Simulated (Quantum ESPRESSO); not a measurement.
Field gradients of Rb$_{3}$TlF$_{6}$ from a PBE PAW density (pw.x of a modified build of Quantum ESPRESSO, JTH datasets) with the all-electron reconstruction of Petrilli and co-workers, 22.5 Ha, k-mesh 4×4×4 through Γ:

```
CELL_PARAMETERS angstrom
      0.00000     4.75026     4.75026
      4.75026     0.00000     4.75026
      4.75026     4.75026     0.00000
ATOMIC_POSITIONS crystal
  Rb 0.75000 0.75000 0.75000
  Rb 0.25000 0.25000 0.25000
  Rb 0.50000 0.50000 0.50000
  Tl 0.00000 0.00000 0.00000
  F  0.77260 0.22740 0.22740
  F  0.22740 0.77260 0.77260
  F  0.22740 0.77260 0.22740
  F  0.77260 0.22740 0.77260
  F  0.22740 0.22740 0.77260
  F  0.77260 0.77260 0.22740
```
Geometry: a computed entry of the Materials Project; it was not checked against measured cells. It is Rb3TlF6 in Fm-3m; whether this form has been observed was not checked. Stability against distortions was not tested. Forces on the atoms reach 0.19 eV/Å at this level.

Vzz is the sum of three terms, each taken along its main axis: the smooth valence density, the ions (nucleus and frozen core) with the augmentation charges of all other spheres, and the all-electron minus smooth density in the atom's own sphere. The split hangs on the datasets.  Cores are frozen. Against all-electron runs on small test molecules, this scheme's |Vzz| missed by −6 to +4 % (−29 % in KF) on F.

| site | smooth valence density | ions and other spheres | own sphere | Vzz (a.u.) |
|---|---|---|---|---|
| F (atoms 5, 6, 7, 8, 9, 10) | -0.121 | 0.278 | (withheld) | (withheld) |

Problem. Some entries are withheld; supply them.

Solution. 
- F (atoms 5, 6, 7, 8, 9, 10), own sphere: 0.692
- F (atoms 5, 6, 7, 8, 9, 10), Vzz (a.u.): 0.849
